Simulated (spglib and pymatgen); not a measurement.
Simulated powder pattern, Fe Kα, λ = 1.93735 Å (kinematic, ideal powder, no thermal factors, no anomalous dispersion; the 14 strongest lines at most, above 1 %, up to 2θ = 90°):

| 2θ (°) | I/Imax (%) |
|---|---|
| 35.71 | 85 |
| 41.48 | 100 |
| 60.10 | 70 |
| 71.92 | 40 |
| 75.66 | 25 |

Problem. Pick the candidate that matches the pattern.
(A) HoS, Fm-3m (No. 225), a = b = c = 5.4714 Å, α = β = γ = 90.00°
(B) HgS, F-43m (No. 216), a = b = c = 5.9393 Å, α = β = γ = 90.00°
(C) TaS2, R3m, hexagonal axes (No. 160), a = b = 3.3376 Å, c = 18.9852 Å, α = β = 90.00°, γ = 120.00°
(D) CdS, F-43m (No. 216), a = b = c = 5.8859 Å, α = β = γ = 90.00°

Solution. A, HoS, Fm-3m (No. 225), a = b = c = 5.4714 Å, α = β = γ = 90.00°

Other candidates: CdS, DFT-relaxed, Materials Project mp-2469; TaS2, DFT-relaxed, Materials Project mp-10014; HgS, DFT-relaxed, Materials Project mp-1123.

Structure: Materials Project mp-1240, relaxed with DFT. (spglib and pymatgen; tolerance 0.01 Å.)
